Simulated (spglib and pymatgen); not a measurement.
## GdB₆ structure problem

```yaml
crystal:
  lattice:
    - [4.10143, 0.00000, 0.00000]
    - [0.00000, 4.10143, 0.00000]
    - [0.00000, 0.00000, 4.10143]
  atoms:
    - { symbol: Gd, position: [0.00000, 0.00000, 0.00000] }
    - { symbol: B, position: [0.19895, 0.50000, 0.50000] }
    - { symbol: B, position: [0.80105, 0.50000, 0.50000] }
    - { symbol: B, position: [0.50000, 0.19895, 0.50000] }
    - { symbol: B, position: [0.50000, 0.80105, 0.50000] }
    - { symbol: B, position: [0.50000, 0.50000, 0.19895] }
    - { symbol: B, position: [0.50000, 0.50000, 0.80105] }
```

Problem. Compute the reciprocal basis b1, b2, b3 (a_i·b_j = 2π δ_ij).

Solution. rows in 1/Å:
```
1.5319  0.0000  0.0000
0.0000  1.5319  0.0000
0.0000  0.0000  1.5319
```

Zone volume 3.595 Å⁻³.

Problem. Reduce the Γ-centred 6×6×6 Monkhorst–Pack mesh by symmetry and time reversal: how many points are left?

Solution. 20 of 216.

Problem. Which high-symmetry points and path would a band plot use?

Solution. Several could match; the one computed here: the path of Hinuma et al. (seekpath, lattice type cP2): Γ–X, X–M, M–Γ, Γ–R, R–X, R–M.

```tsv
point	k1	k2	k3
Γ	0.0000	0.0000	0.0000
X	0.0000	0.5000	0.0000
M	0.5000	0.5000	0.0000
R	0.5000	0.5000	0.5000
```

Coordinates from mp-22266 of the Materials Project (computed, not measured). Analysis: spglib and pymatgen, 0.01 Å.
